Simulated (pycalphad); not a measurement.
CALPHAD calculation (pycalphad, COST 507 light-alloy database (1999)), 1 atm. These are 1990s assessments: newer ones move some temperatures and phases. Amounts are mole fractions of atoms. Diffusion is slow at the low end, where real alloys seldom reach equilibrium.

### Question
Give the equilibrium state of Al-1.456Mn-0.3757Mg (wt.%) at 400 K.

### Answer
FCC_A1, fraction 0.906, with <0.01 Mn, 0.42 Mg wt.%; AL12MN, fraction 0.094, with 14.5 Mn, no Mg wt.%.

### Question
Give the equilibrium state of Al-1.456Mn-0.3757Mg (wt.%) at 825 K.

### Answer
FCC_A1, fraction 0.965, with 0.45 Mn, 0.39 Mg wt.%; AL6MN, fraction 0.035, with 25.3 Mn, no Mg wt.%.

Database names, with the compositions (at.%) that they take in these runs: AL6MN: Al 86 Mn 14; AL12MN: Al 92 Mn 8. FCC_A1 is fcc. An entry "none" or "no" means that the model of the phase leaves that element out.
